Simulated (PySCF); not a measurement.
Gas-phase reaction: NH + 2 H + 3 SiH₂ = trisilylamine

Method: PySCF energies plus ideal-gas RRHO corrections (1 bar). † marks an energy on the PBE0/def2-TZVP geometry and frequencies; other levels use their own. MP2 and CCSD(T) freeze the core. 6-31G* has spherical d functions here. Open shells (unrestricted): NH (multiplicity 3), H (multiplicity 2); the rest are closed-shell singlets. MP2 isn't extrapolated to the basis-set limit; its ΔH°(298 K) is -1635.5 kJ in def2-SVP and -1714.5 kJ in def2-TZVPP. CCSD(T) isn't extrapolated to the basis-set limit. The harmonic model lacks anharmonicity and excited electronic states, which grow with temperature; levels with a mode under 35 cm⁻¹ are left out. Internal rotation in trisilylamine is treated as a harmonic vibration of one conformer, which makes the entropy rough.

ΔH° and ΔS° at 298 K: BLYP/def2-TZVP† -1567 kJ, -666 J/K; CCSD(T)/def2-SVP† -1567 kJ, -666 J/K; HF/6-31G* -1318 kJ, -676 J/K; HF/def2-TZVP† -1372 kJ, -666 J/K; MP2/def2-SVP† -1636 kJ, -666 J/K.

With the heat capacities included, give log10 K (1 bar) at 600, 1400, 1600, 1800, 2500 K from BLYP/def2-TZVP†, CCSD(T)/def2-SVP†, HF/6-31G*, HF/def2-TZVP†, MP2/def2-SVP†.


| T (K) | BLYP/def2-TZVP† | CCSD(T)/def2-SVP† | HF/6-31G* | HF/def2-TZVP† | MP2/def2-SVP† |
|---|---|---|---|---|---|
| 600 | 101.3 | 101.3 | 79.1 | 84.4 | 107.3 |
| 1400 | 23.4 | 23.4 | 13.4 | 16.1 | 26.0 |
| 1600 | 16.2 | 16.2 | 7.3 | 9.8 | 18.4 |
| 1800 | 10.6 | 10.6 | 2.6 | 5.0 | 12.6 |
| 2500 | -1.7 | -1.7 | -7.7 | -5.8 | -0.3 |
